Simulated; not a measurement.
Reaction (SMILES): C[Si](N)(N)N -> C[Si](N)N + [NH2] (NH2) (the N-Si bond at the site shown breaks; other sites are not compared here)
Geometries: B3LYP-D3(BJ)/def2-TZVP minima from the program, one conformer each, not searched for the lowest.

Quantity: bond dissociation energy (electronic energy difference), in kcal/mol. Cores are frozen in the correlated levels unless marked. Open shells are spin-unrestricted. No spin-orbit coupling. Non-relativistic. Basis-set limits of correlation are two-point, X^-3; Hartree-Fock from the larger set. [CCSD(T)-MP2]/basis is that difference in the basis named.

```tsv
level	program	bond dissociation energy (kcal/mol)
HF/aug-cc-pV(D+d)Z	unnamed code	85.0
HF/cc-pV(D+d)Z	unnamed code	85.3
```

Estimate the value at RI-MP2/CBS(cc-pV(T+d)Z,cc-pV(Q+d)Z)+[CCSD(T)-MP2]/cc-pV(T+d)Z as computed with an electronic-structure code.

118.1 kcal/mol, so HF/cc-pV(D+d)Z differs from it by -32.8 kcal/mol.
